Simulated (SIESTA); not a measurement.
Worked example: self-consistent single point of Br (Cm, 4 atoms in the cell) in SIESTA.

Method of the run: SIESTA with GGA PBE, numerical atomic orbitals DZP, PseudoDojo PBE standard norm-conserving potentials (rewritten from UPF to PSML).

The change in words: lattice scaled by 0.98; kgrid.MonkhorstPack: 6 6 2 → 14 14 6. Reference geometry:
```xyz
4
Lattice="2.2333 -3.3250 0.0000 2.2333 3.3250 0.0000 0.0000 0.0000 8.6938" Properties=species:S:1:pos:R:3 pbc="T T T"
Br     3.8457     0.0000     7.7788
Br     2.8541     0.0000     3.3819
Br     1.6124     0.0000     5.3119
Br     0.6209     0.0000     0.9650
```

Reference input (self-consistent single point, DFT, GGA PBE, numerical atomic orbitals DZP, PseudoDojo PBE standard norm-conserving potentials (rewritten from UPF to PSML)): XC.functional = GGA; XC.authors = PBE; potentials = PseudoDojo PBE standard; PAO.BasisSize = DZP; PAO.EnergyShift = 0.005 Ry; MeshCutoff = 400 Ry; kgrid.MonkhorstPack = 6 6 2; OccupationFunction = FD; ElectronicTemperature = 0.02 eV; MaxSCFIterations = 150; SCF.Mixer.Method = Pulay; SCF.Mixer.Weight = 0.2. This run's input differs from it in these lines:

```diff
@@ -9,7 +9,7 @@
 %endblock ChemicalSpeciesLabel
-LatticeConstant              4.005388 Ang
+LatticeConstant              3.925280 Ang
 %block LatticeVectors
-     0.557568955   -0.830130564   -0.000000000
-     0.557568955    0.830130564    0.000000000
-     0.000000000    0.000000000    2.170536288
+     0.557568887   -0.830130589   -0.000000000
+     0.557568887    0.830130589    0.000000000
+     0.000000000    0.000000000    2.170536369
 %endblock LatticeVectors
@@ -17,6 +17,6 @@
 %block AtomicCoordinatesAndAtomicSpecies
-     0.960133740   -0.000000000    1.942089514  1
-     0.712573124   -0.000000000    0.844338616  1
-     0.402564785   -0.000000000    1.326197672  1
-     0.155004169    0.000000000    0.240929528  1
+     0.960133623   -0.000000000    1.942089587  1
+     0.712573037    0.000000000    0.844338648  1
+     0.402564736    0.000000000    1.326197722  1
+     0.155004151   -0.000000000    0.240929537  1
 %endblock AtomicCoordinatesAndAtomicSpecies
@@ -29,5 +29,5 @@
 %block kgrid.MonkhorstPack
-    6   0   0  0.0
-    0   6   0  0.0
-    0   0   2  0.0
+   14   0   0  0.0
+    0  14   0  0.0
+    0   0   6  0.0
 %endblock kgrid.MonkhorstPack
```

Output, abridged:

```
        iscf     Eharris(eV)        E_KS(eV)     FreeEng(eV)     dDmax    Ef(eV) dHmax(eV)
   scf:    1    -1705.317579    -1710.373653    -1710.373653  0.657574 -4.127183  1.261074
   scf:    2    -1710.649487    -1710.518802    -1710.518802  0.031981 -4.317274  0.831311
   scf:    3    -1710.702973    -1710.630519    -1710.630519  0.057843 -4.683847  0.180644
   scf:    4    -1710.646216    -1710.638840    -1710.638840  0.010796 -4.719806  0.061307
   scf:    5    -1710.642244    -1710.640690    -1710.640690  0.005320 -4.735668  0.026432
   [... 3 lines left out ...]
   scf:    9    -1710.640922    -1710.640922    -1710.640922  0.000168 -4.736977  0.000352
   scf:   10    -1710.640922    -1710.640922    -1710.640922  0.000050 -4.737024  0.000213
   scf:   11    -1710.640922    -1710.640922    -1710.640922  0.000014 -4.737101  0.000082
   scf:   12    -1710.640922    -1710.640922    -1710.640922  0.000009 -4.737134  0.000036
SCF Convergence by DM+H criterion
max |DM_out - DM_in|         :     0.0000093270
max |H_out - H_in|      (eV) :     0.0000357958
SCF cycle converged after 12 iterations

Using DM_out to compute the final energy and forces

siesta: E_KS(eV) =            -1710.6409

siesta: E_KS - E_eggbox =     -1710.6409

siesta: Atomic forces (eV/Ang):
     1   -1.590266    0.000000   -2.607035
     2    1.148159   -0.000000   -1.833444
     3   -1.146991    0.000000    1.877986
     4    1.589041    0.000000    2.561940
   Tot   -0.000057    0.000000   -0.000553
   Max    2.607035
   Res    1.525789    sqrt( Sum f_i^2 / 3N )
   Max    2.607035    constrained

Stress tensor Voigt[x,y,z,yz,xz,xy] (kbar):      -44.47       -6.63     -103.11       -0.00      -11.38       -0.00
(Free)E + p*V (eV/cell)    -1706.7422
   [... lines left out ...]
siesta: FreeEng =     -1710.640922
   [... lines left out ...]
siesta:    -0.027754   -0.000000   -0.007104
siesta:    -0.000000   -0.004136   -0.000000
siesta:    -0.007104   -0.000000   -0.064359

siesta: Cell volume =        121.521728 Ang**3

siesta: Pressure (static):
siesta:                Solid            Molecule  Units
siesta:           0.00034943          0.00086855  Ry/Bohr**3
siesta:           0.03208290          0.07974669  eV/Ang**3
siesta:          51.40247215        127.76827766  kBar
```

The run converged in 12 iterations. Against the reference run the free energy rises by 43.5 meV/atom, the pressure goes from 2.42 to 5.14 GPa, the largest force goes from 2.130 to 3.054 eV/Å and the gap on the mesh goes from 1.777 to 1.930 eV.

The starting cell has typed, rounded lattice constants, without a prior relaxation at this level. Its lattice was rescaled by up to half a per cent. One atom was moved a little off its site on purpose. For this run, on top of that: lattice scaled by 0.98. Values carry the incompleteness of an atom-centred basis. With a pressure of about 5 GPa the cell is away from its equilibrium volume at this level. Forces in this geometry exceed 1 eV/Å.

Cost on one core of a shared machine: roughly 50 s.
